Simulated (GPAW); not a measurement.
Band structure of Hg (P1, 3 atoms in the cell).

```yaml
crystal:
  lattice:
    - [5.46670, 0.00000, 0.00000]
    - [-2.73335, 4.73430, 0.00000]
    - [0.00000, 0.00000, 3.18522]
  atoms:
    - { symbol: Hg, position: [0.30303, 0.65895, 0.48289] }
    - { symbol: Hg, position: [0.67809, 0.34067, 0.49745] }
    - { symbol: Hg, position: [0.01889, 0.00038, 0.01966] }
```

Method of the run: LDA (Perdew-Wang 92), GPAW PAW datasets LDA (gpaw-data 1.0.1) (plane waves; GPAW).

Settings: mode = pw; ecut = 550 eV; xc = LDA; kpts = 5 5 7; mesh shift (steps) = 0 0 0; occupations.name = fermi-dirac; occupations.width = 0.1 eV; nbands = -11; symmetry.symmorphic = false; symmetry.tolerance = 0.0005; maxiter = 120; bandpath_npoints = 40.

The starting cell comes from a database of computed structures (which also holds hypothetical and non-ambient phases and stackings), without a prior relaxation at this level. Its atoms were displaced at random from the sites of space group no. 191. Spin-orbit coupling is off.

Levels in eV from the Fermi level, bands 24 to 31:
```tsv
point	24	25	26	27	28	29	30	31
Γ	-5.60	-5.59	-1.16	-0.83	1.52	1.65	2.25	2.41
M	-5.57	-5.44	-4.87	-1.63	-0.83	5.55	6.03	7.30
K	-5.65	-5.08	-4.68	-4.28	3.37	3.52	3.53	9.44
A	-5.35	-2.97	-2.43	2.35	3.13	3.38	3.68	3.91
L	-5.43	-1.78	-1.27	-0.92	0.14	2.29	2.48	3.42
H	-5.41	-1.25	-0.86	-0.62	-0.05	0.55	0.96	6.52
```

Bands cross the Fermi level along this path, so the cell is metallic at this level.
